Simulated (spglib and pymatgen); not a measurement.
Space group Pm-3n (No. 223); a = 5.172 Å, b = 5.172 Å, c = 5.172 Å, α = 90.00°, β = 90.00°, γ = 90.00°

```csv
atom,site,symmetry,x,y,z
Nb,6c,-4m.2,0.0000,0.5000,0.2500
Ir,2a,m-3.,0.0000,0.0000,0.0000
```

Which reflections appear in the electron diffraction pattern down [1 -1 0]?

one of each Friedel pair, out to 0.95 1/Å (kinematic intensities, thin crystal, no double diffraction; above 0.5 % of the strongest):

```tsv
hkl	g (1/Å)	d (Å)	I (%)
110	0.273	3.657	2.3
002	0.387	2.586	100
112	0.474	2.112	73
1 1 -2	0.474	2.112	73
220	0.547	1.829	1.7
222	0.670	1.493	14
2 2 -2	0.670	1.493	14
004	0.773	1.293	89
330	0.820	1.219	1.1
114	0.820	1.219	1.1
1 1 -4	0.820	1.219	1.1
332	0.907	1.103	19
3 3 -2	0.907	1.103	19
224	0.947	1.056	0.8
2 2 -4	0.947	1.056	0.8
```

Structure: Materials Project mp-1458, relaxed with DFT. By spglib and pymatgen, symprec 0.01 Å.
